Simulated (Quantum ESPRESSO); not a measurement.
**Electric field gradients in K2TlInF6**

```yaml
crystal:
  lattice:
    - [0.00000, 4.73086, 4.73086]
    - [4.73086, 0.00000, 4.73086]
    - [4.73086, 4.73086, 0.00000]
  atoms:
    - { symbol: K, position: [0.75000, 0.75000, 0.75000] }
    - { symbol: K, position: [0.25000, 0.25000, 0.25000] }
    - { symbol: Tl, position: [0.00000, 0.00000, 0.00000] }
    - { symbol: In, position: [0.50000, 0.50000, 0.50000] }
    - { symbol: F, position: [0.72258, 0.27742, 0.27742] }
    - { symbol: F, position: [0.27742, 0.72258, 0.72258] }
    - { symbol: F, position: [0.27742, 0.72258, 0.27742] }
    - { symbol: F, position: [0.72258, 0.27742, 0.72258] }
    - { symbol: F, position: [0.27742, 0.27742, 0.72258] }
    - { symbol: F, position: [0.72258, 0.72258, 0.27742] }
```
Geometry: a computed entry of the Materials Project; it was not checked against measured cells. It is K2TlInF6 in Fm-3m; whether this form has been observed was not checked. Stability against distortions was not tested.

Convention: |Vzz| is the largest principal value, η_Q = (Vxx − Vyy)/Vzz, |C_Q| = |eQVzz/h|. Cores are frozen. Against all-electron runs on small test molecules, this scheme's |Vzz| missed by −6 to +4 % (−29 % in KF) on F. Static lattice: thermal averaging is not included.

Quadrupole moments taken as inputs (sizes, barn, from the tables of PySCF and pymatgen): ³⁹K 0.0585, ¹¹⁵In 0.77.

Task: What do the calculations give at each independent site (field gradients by a PBE PAW density (pw.x of a modified build of Quantum ESPRESSO, JTH datasets) with the all-electron reconstruction of Petrilli and co-workers, 22.5 Ha, k-mesh 4×4×4 through Γ)?

Result: 
```tsv
site	site symmetry	Vzz (a.u.)	η_Q	∣C_Q∣ (MHz)
K (atoms 1, 2)	-43m	0	–	0 (³⁹K)
Tl (atom 3)	m-3m	0	–	–
In (atom 4)	m-3m	0	–	0 (¹¹⁵In)
F (atoms 5, 6, 7, 8, 9, 10)	4mm	0.811	0.00	–
```
